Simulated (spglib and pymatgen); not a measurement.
Space group C2/m (No. 12); a = 10.5697 Å, b = 6.1065 Å, c = 6.1645 Å, α = γ = 90.00°, β = 125.38°

```
atom  site  symmetry       x       y       z
----  ----  --------  ------  ------  ------
Ba      4i         m  0.2488  0.0000  0.7452
Ce      2a       2/m  0.0000  0.0000  0.0000
Nb      2d       2/m  0.0000  0.5000  0.5000
O       4i         m  0.2652  0.0000  0.2123
O       8j         1  0.0281  0.2631  0.2942
```

Question: Which reflections appear in the electron diffraction pattern down [210]?

Answer: one of each Friedel pair, out to 0.86 1/Å (kinematic intensities, thin crystal, no double diffraction; above 0.5 % of the strongest):

| hkl | g (1/Å) | d (Å) | I (%) |
|---|---|---|---|
| 001 | 0.199 | 5.026 | 1.6 |
| 002 | 0.398 | 2.513 | 35 |
| 003 | 0.597 | 1.675 | 6.6 |
| 2 -4 -2 | 0.731 | 1.368 | 68 |
| 004 | 0.796 | 1.257 | 100 |
| 2 -4 -3 | 0.824 | 1.214 | 3.5 |
| 2 -4 2 | 0.865 | 1.156 | 56 |

Structure: Materials Project mp-1079632, relaxed with DFT. (spglib and pymatgen; tolerance 0.01 Å.)
